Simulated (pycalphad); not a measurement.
CALPHAD calculation (pycalphad, COST 507 light-alloy database (1999)), 1 atm. These are 1990s assessments: newer ones move some temperatures and phases. Diffusion is slow at the low end, where real alloys seldom reach equilibrium.

**Ti-53.55Al (at.%): equilibrium cooling sequence**

| T (K) | phases above | phases below |
|---|---|---|
| 1748.8 | liquid | hcp + liquid |
| 1716.7 | hcp + liquid | ALTI + hcp |
| 1699.7 | ALTI + hcp | ALTI |

Changes were sought between steps of 50 K, so a narrower field can be missed.

Database names, with the compositions (at.%) that they take in these runs: ALTI: Al 54 Ti 46.
